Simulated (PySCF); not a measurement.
**From computed data to an observable: dipole moment from atomic charges**

C₂HF₄, SMILES F[C](F)C(F)F, multiplicity 2. Atoms are numbered in the order given.

```xyz
7

F      1.1917    -1.3457    -0.3697
C      0.7102    -0.1194    -0.3601
F      1.3755     0.6639     0.4563
C     -0.7850    -0.0408    -0.2655
F     -1.1967    -0.3358     0.9889
F     -1.1819     1.2083    -0.5509
H     -1.2488    -0.7549    -0.9673
```
Charge 0, spin multiplicity 2.

The structure is a stationary point at PBE0-D3(BJ)/def2-SVP. The isomer is the one that the SMILES or the coordinates give; other isomers of the formula were not compared. One conformer was computed; it need not be the lowest.

Charges (e) from PySCF with ωB97X/def2-TZVP:

```
atom  ESP fit  Mulliken
----  -------  --------
F1     -0.081    -0.150
C2      0.077     0.271
F3     -0.042    -0.141
C4      0.223     0.289
F5     -0.145    -0.186
F6     -0.164    -0.180
H7      0.132     0.097
```

The dipole moment of the full density is 1.54 D.

Task: What dipole moment does each set of point charges give, and which comes closer to that of the density?

Result: 
μ = Σ q r, and 1 e Å = 4.8032 D.
ESP fit: Σ q r = (-0.072, -0.186, -0.257) e Å, |μ| = 1.56 D.
Mulliken: Σ q r = (-0.093, -0.164, -0.362) e Å, |μ| = 1.96 D.
ESP fit comes closer in size. Point charges leave out the atoms' own dipoles (lone pairs, polarised bonds); fits to the potential absorb them, partitions of the density don't.
